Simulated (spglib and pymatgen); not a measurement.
Space group Cc (No. 9); a = 15.8244 Å, b = 3.9281 Å, c = 7.7034 Å, α = 90.00°, β = 103.91°, γ = 90.00°

```json
[
 {"atom": "Mo", "site": "4a", "symmetry": "1", "x": "0.4995", "y": "0.5652", "z": "0.0018"},
 {"atom": "Br", "site": "4a", "symmetry": "1", "x": "0.1562", "y": "0.0265", "z": "0.6234"},
 {"atom": "Br", "site": "4a", "symmetry": "1", "x": "0.3430", "y": "0.5259", "z": "0.4687"},
 {"atom": "O", "site": "4a", "symmetry": "1", "x": "0.4996", "y": "0.0006", "z": "0.0223"},
 {"atom": "O", "site": "4a", "symmetry": "1", "x": "0.4996", "y": "0.4891", "z": "0.2784"}
]
```

Generate every atomic position in the conventional cell.

20 atoms, in fractional coordinates:

| atom | x | y | z |
|---|---|---|---|
| Mo | 0.4995 | 0.4348 | 0.5018 |
| Mo | 0.4995 | 0.5652 | 0.0018 |
| Mo | 0.9995 | 0.0652 | 0.0018 |
| Mo | 0.9995 | 0.9348 | 0.5018 |
| Br | 0.1562 | 0.0265 | 0.6234 |
| Br | 0.1562 | 0.9735 | 0.1234 |
| Br | 0.6562 | 0.4735 | 0.1234 |
| Br | 0.6562 | 0.5265 | 0.6234 |
| Br | 0.3430 | 0.4741 | 0.9687 |
| Br | 0.3430 | 0.5259 | 0.4687 |
| Br | 0.8430 | 0.0259 | 0.4687 |
| Br | 0.8430 | 0.9741 | 0.9687 |
| O | 0.4996 | 0.0006 | 0.0223 |
| O | 0.4996 | 0.9994 | 0.5223 |
| O | 0.9996 | 0.4994 | 0.5223 |
| O | 0.9996 | 0.5006 | 0.0223 |
| O | 0.4996 | 0.4891 | 0.2784 |
| O | 0.4996 | 0.5109 | 0.7784 |
| O | 0.9996 | 0.0109 | 0.7784 |
| O | 0.9996 | 0.9891 | 0.2784 |

Structure: Materials Project mp-1080460, relaxed with DFT. By spglib and pymatgen, symprec 0.01 Å.
